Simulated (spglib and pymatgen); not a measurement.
Zr(InBr$_{3}$)$_{2}$ in P4/mnc

Space group P4/mnc (No. 128); a = b = 7.3215 Å, c = 11.0301 Å, α = β = γ = 90.00°

```csv
atom,site,symmetry,x,y,z
Zr,2b,4/m..,0.0000,0.0000,0.5000
In,4d,2.22,0.0000,0.5000,0.2500
Br,8h,m..,0.1943,0.3117,0.0000
Br,4e,4..,0.0000,0.0000,0.2607
```

Task: Do the factor-group analysis of the Γ-point phonons.

Result: Point group 4/mmm, 18 atoms in the primitive cell, 54 modes. Γ = 3A1g + 4A2g + 3B1g + 2B2g + 6Eg + 3A1u + 4A2u + 2B1u + B2u + 10Eu. Acoustic: A2u + Eu. IR active: 3A2u + 9Eu. Raman active: 3A1g + 3B1g + 2B2g + 6Eg. Silent: 4A2g + 3A1u + 2B1u + B2u. (Labels as in phonopy's character tables, standard setting.)

The structure is the DFT-relaxed one (GGA, GGA+U or r2SCAN) of Materials Project entry mp-610738. By spglib and pymatgen, symprec 0.01 Å.
